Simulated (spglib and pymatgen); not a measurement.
```cif
data_Li4Nd4Se8
_chemical_formula_sum 'Li4 Nd4 Se8'
_space_group_name_H-M_alt 'I41/amd :1'
_space_group_IT_number 141
_space_group_name_Hall 'I 4bw 2bw -1bw'
_cell_length_a 5.85738
_cell_length_b 5.85738
_cell_length_c 11.80864
_cell_angle_alpha 90.000
_cell_angle_beta 90.000
_cell_angle_gamma 90.000
loop_
_atom_site_label
_atom_site_type_symbol
_atom_site_symmetry_multiplicity
_atom_site_Wyckoff_symbol
_atom_site_fract_x
_atom_site_fract_y
_atom_site_fract_z
_atom_site_occupancy
Li1 Li 4 b 0.00000 0.00000 0.50000 1
Nd1 Nd 4 a 0.00000 0.00000 0.00000 1
Se1 Se 8 e 0.00000 0.00000 0.24967 1
```

Q: List the strongest reflections for neutron radiation (λ = 1.5401 Å).

A: Simulated powder pattern, neutron, λ = 1.5401 Å (kinematic, ideal powder, no thermal factors, coherent scattering alone; the 30 strongest lines at most, above 1 %, up to 2θ = 90°):

| 2θ (°) | d (Å) | I/Imax (%) | hkl |
|---|---|---|---|
| 16.88 | 5.247 | 59 | (101) |
| 26.25 | 3.391 | 55 | (112) |
| 27.27 | 3.267 | 23 | (103) |
| 30.24 | 2.952 | 48 | (004) |
| 30.49 | 2.929 | 96 | (200) |
| 35.05 | 2.557 | 29 | (211) |
| 41.17 | 2.190 | 11 | (105) |
| 41.36 | 2.181 | 21 | (213) |
| 43.48 | 2.079 | 100 | (204) |
| 43.66 | 2.071 | 50 | (220) |
| 51.34 | 1.778 | 16 | (116) |
| 51.66 | 1.767 | 33 | (312) |
| 52.08 | 1.754 | 15 | (215) |
| 54.03 | 1.695 | 69 | (224) |
| 57.17 | 1.609 | 12 | (321) |
| 61.70 | 1.502 | 11 | (323) |
| 62.89 | 1.476 | 14 | (008) |
| 63.45 | 1.464 | 27 | (400) |
| 65.77 | 1.418 | 9.5 | (217) |
| 66.18 | 1.410 | 10 | (411) |
| 69.63 | 1.349 | 21 | (316) |
| 69.89 | 1.344 | 10 | (332) |
| 71.49 | 1.318 | 46 | (208) |
| 71.89 | 1.312 | 46 | (404) |
| 72.02 | 1.310 | 46 | (420) |
| 79.68 | 1.202 | 40 | (228) |
| 80.06 | 1.197 | 80 | (424) |
| 82.69 | 1.166 | 11 | (431)+(501) |
| 86.14 | 1.128 | 16 | (512) |
| 86.60 | 1.123 | 11 | (433)+(503) |

Structure: Materials Project mp-37605, relaxed with DFT. (spglib and pymatgen; tolerance 0.01 Å.)
